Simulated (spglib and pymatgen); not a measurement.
## PrCrB4: a form to analyse

This cell was written in a non-standard basis with a shifted origin.

```cif
data_B16Cr4Pr4
_chemical_formula_sum 'B16 Cr4 Pr4'
_space_group_name_H-M_alt 'P 1'
_space_group_IT_number 1
_cell_length_a 13.66360
_cell_length_b 7.03074
_cell_length_c 12.24798
_cell_angle_alpha 81.485
_cell_angle_beta 41.925
_cell_angle_gamma 120.968
loop_
_space_group_symop_operation_xyz
  'x, y, z'
loop_
_atom_site_label
_atom_site_type_symbol
_atom_site_fract_x
_atom_site_fract_y
_atom_site_fract_z
_atom_site_occupancy
B1 B 0.29239 0.96015 0.22928 1
B2 B 0.83962 0.47630 0.26036 1
B3 B 0.28297 0.58376 0.59625 1
B4 B 0.38329 0.55105 0.72928 1
B5 B 0.60489 0.49425 0.00768 1
B6 B 0.99242 0.99546 0.89400 1
B7 B 0.51399 0.90335 0.50768 1
B8 B 0.05766 0.97810 0.97660 1
B9 B 0.35382 0.85686 0.39400 1
B10 B 0.12338 0.54382 0.47660 1
B11 B 0.54346 0.59754 0.84296 1
B12 B 0.61431 0.87064 0.64071 1
B13 B 0.65877 0.45956 0.09625 1
B14 B 0.23851 0.99484 0.14071 1
B15 B 0.77390 0.91058 0.76036 1
B16 B 0.90486 0.45894 0.34296 1
Cr1 Cr 0.90684 0.56630 0.73758 1
Cr2 Cr 0.75224 0.91170 0.23758 1
Cr3 Cr 0.99044 0.88810 0.49938 1
Cr4 Cr 0.14504 0.54270 0.99938 1
Pr1 Pr 0.47655 0.63148 0.24211 1
Pr2 Pr 0.42073 0.82292 0.99485 1
Pr3 Pr 0.72381 0.62600 0.49485 1
Pr4 Pr 0.17347 0.82840 0.74211 1
```

**Question.** What is the symmetry of this crystal? Give space group, standard cell and sites.

**Answer.** Orthorhombic, point group mmm, Pearson symbol oP24; the primitive cell holds 24 atoms. Sites, in one of the equivalent choices of origin:

Space group Pbam (No. 55); a = 6.0565 Å, b = 11.7159 Å, c = 3.5708 Å, α = 90.00°, β = 90.00°, γ = 90.00°

| atom | site | symmetry | x | y | z |
|---|---|---|---|---|---|
| Pr | 4g | ..m | 0.1236 | 0.1515 | 0.0000 |
| Cr | 4g | ..m | 0.1191 | 0.4227 | 0.0000 |
| B | 4h | ..m | 0.2755 | 0.3193 | 0.5000 |
| B | 4h | ..m | 0.3581 | 0.4671 | 0.5000 |
| B | 4h | ..m | 0.3892 | 0.0454 | 0.5000 |
| B | 4h | ..m | 0.4778 | 0.1879 | 0.5000 |

Coordinates from mp-1191933 of the Materials Project (computed, not measured). Worked out with spglib and pymatgen to 0.01 Å.
